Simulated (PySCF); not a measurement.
Gas-phase reaction: As2 + 6 H → 2 AsH3

Energies from PySCF, thermal terms from the rigid-rotor harmonic-oscillator model, ideal gas at 1 bar. † marks an energy on the PBE0/def2-TZVP geometry and frequencies; other levels use their own. 6-31G* has spherical d functions here. Open shells (unrestricted): H (multiplicity 2); the rest are closed-shell singlets. B3LYP is the form with VWN-RPA correlation. As: all electrons, no relativistic terms.

B3LYP/6-31G* gives ΔH°(298 K) = -1384 kJ.

**Question.** What do LDA/def2-TZVP†, PBE0/def2-QZVP†, ωB97M-V/def2-TZVP† give?

**Answer.** LDA/def2-TZVP†: -1500 kJ; PBE0/def2-QZVP†: -1352 kJ; ωB97M-V/def2-TZVP†: -1397 kJ. For scale, ΔH°(298 K) is -1384 kJ at this level, -1397 kJ at ωB97M-V/def2-TZVP†, and runs from -1500 to -1091 kJ over the 19 levels computed († marks an energy on the PBE0/def2-TZVP geometry).
